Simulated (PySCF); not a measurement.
Gas-phase reaction: HPO2 + NH2OH ⇌ HPO3 + NH + 2 H

Energies from PySCF, thermal terms from the rigid-rotor harmonic-oscillator model, ideal gas at 1 bar. † marks an energy on the PBE0/def2-TZVP geometry and frequencies; other levels use their own. MP2 freezes the core. 6-31G* has spherical d functions here. Open shells (unrestricted): NH (multiplicity 3), H (multiplicity 2); the rest are closed-shell singlets. HPO2, HPO3: computed as isolated molecules; such fragments, hydroxides, amides, oligomers or adducts are transient or little studied in the gas. MP2 isn't extrapolated to the basis-set limit.

HF/6-31G* gives ΔH°(298 K) = 328 kJ.

What do LDA/def2-TZVP†, MP2/def2-SVP†, PBE0/def2-QZVP† give?

LDA/def2-TZVP†: 709 kJ; MP2/def2-SVP†: 570 kJ; PBE0/def2-QZVP†: 581 kJ. For scale, ΔH°(298 K) is 328 kJ at this level, 601 kJ at ωB97M-V/def2-TZVP†, and runs from 310 to 944 kJ over the 20 levels computed († marks an energy on the PBE0/def2-TZVP geometry).
